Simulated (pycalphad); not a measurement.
Computed with pycalphad from the COST 507 light-alloy database (1999), at 1 atm. The database dates from 1999; later assessments differ in places, in temperatures and in the compounds included. Amounts are mole fractions of atoms. Kinetics are ignored, which matters at the lower temperatures.

Question: Give the equilibrium state of Ti-24.98W (wt.%) at 617 °C.

Answer: HCP_A3, fraction 0.892, with 0.31 W wt.%; BCC_A2, fraction 0.108, with 91.2 W wt.%.

Question: Give the equilibrium state of Ti-24.98W (wt.%) at 1977 °C.

Answer: LIQUID, fraction 0.992, with 24.4 W wt.%; BCC_A2, fraction 0.008, with 66.7 W wt.%.

BCC_A2 is bcc; HCP_A3 is hcp.
